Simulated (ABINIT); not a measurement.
ABINIT 10.0.3, DFT, PBE, plane waves, JTH v2.0 PBE PAW: Ta2Se, atoms displaced (from the phase in space group 129, mp-8732) (Se2Ta4), 6 atoms. Basis and mesh were picked for this test and aren't claimed converged.

| Property | Value |
|---|---|
| cell | 3.38, 3.38, 10.24 Å; 90, 90, 90° |
| distance to the nearest atom | 2.60 to 2.80 Å |
| task | scf |
| ecut | 15 Ha |
| nband | 40 |
| k mesh (ngkpt) | 4×4×2 |
| shiftk | 0×0×0 |
| nstep | 100 |
| tolvrs | 1e-09 |
| occopt | 7 |
| tsmear | 0.002 Ha |
| diemac | 12 |
| prtwf | 0 |
| prtden | 0 |
| paral_kgb | 1 |
| ranks over k-points and spins (np_spkpt) | 2 |
| ranks over bands (npband) | 1 |
| ranks over FFT planes (npfft) | 1 |
| bands a rank in one block (bandpp) | 40 |
| wfoptalg | 114 |
| nline | 4 (default) |
| iscf | 17 (default) |
| npulayit | 7 (default) |
| diemix | 0.7 (default) |
| dielng | 1.07748 (default) |
| kptopt | 1 (default) |
| k-points after symmetry | 20 |
| bands | 40 |
| symmetry operations | 1 |

```xyz
6
Lattice="3.3826 0.0000 0.0000 0.0000 3.3826 0.0000 0.0000 0.0000 10.2373" Properties=species:S:1:pos:R:3 pbc="T T T"
Se     3.3438     1.6756     6.6900
Se     1.7515     0.0100     3.5954
Ta     1.6878     3.3751     7.8611
Ta     3.3569     1.7257     2.4074
Ta     3.3739     1.7107     9.4867
Ta     1.7088     0.0124     0.7435
```

Differences are taken against the run with pawecutdg = 45 Ha; no run here is proven converged. Each setting ran once; only counts and results are compared.

Measured:

```tsv
setting	SCF iterations	energy against the reference	difference in forces (largest component)	difference in pressure
the reference	14	—	—	—
pawecutdg = 22.5 Ha	13	−0.11 meV/atom	11 meV/Å	0.16 GPa
pawecutdg = 15 Ha	13	−0.67 meV/atom	20 meV/Å	0.31 GPa
```

Q: Estimate the difference from the reference for pawecutdg = 30 Ha.

A: SCF iterations: 14; energy against the reference: +0.28 meV/atom; difference in forces (largest component): 14 meV/Å; difference in pressure: 0.018 GPa. Total energies are compared here; differences between like cells depend less on the fine grid.
